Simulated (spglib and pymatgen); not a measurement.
The cell below is in an arbitrary setting: basis, origin, orientation and order of atoms are not standard.

```
CELL_PARAMETERS angstrom
     16.47034    -5.92245    -3.89823
     -7.44629     4.17146     3.44351
    -12.06444     1.49382    10.94079
ATOMIC_POSITIONS crystal
  Dy 0.00551 0.47578 0.13895
  Dy 0.80090 0.58744 0.58312
  Dy 0.59629 0.65734 0.54817
  Dy 0.80090 0.54568 0.10400
  Ge 0.22139 0.90754 0.92307
  Ge 0.37805 0.22086 0.26641
  Ge 0.22375 0.91226 0.42071
  Ge 0.38041 0.22558 0.76405
  Ge 0.60542 0.99158 0.88105
  Ge 0.99638 0.77350 0.49009
  Ge 0.99638 0.14154 0.80607
  Ge 0.60542 0.35962 0.19703
  Ni 0.15234 0.26804 0.74282
  Ni 0.44946 0.86508 0.94430
  Ni 0.15234 0.27084 0.24142
  Ni 0.44946 0.86228 0.44570
```

### Question
Determine the space group and list the independent atoms.

### Answer
Orthorhombic, point group mmm, Pearson symbol oI32; the primitive cell holds 16 atoms. Sites, in one of the equivalent choices of origin:

Space group Immm (No. 71); a = 4.1570 Å, b = 8.4464 Å, c = 15.8178 Å, α = β = γ = 90.00°

```tsv
atom	site	symmetry	x	y	z
Dy	4j	mm2	0.5000	0.0000	0.2046
Dy	4h	m2m	0.5000	0.2396	0.0000
Ni	8l	m..	0.0000	0.2507	0.1486
Ge	8l	m..	0.0000	0.1580	0.3045
Ge	4j	mm2	0.0000	0.5000	0.0795
Ge	4i	mm2	0.0000	0.0000	0.0772
```

Structure: Materials Project mp-638084, relaxed with DFT. Worked out with spglib and pymatgen to 0.01 Å.
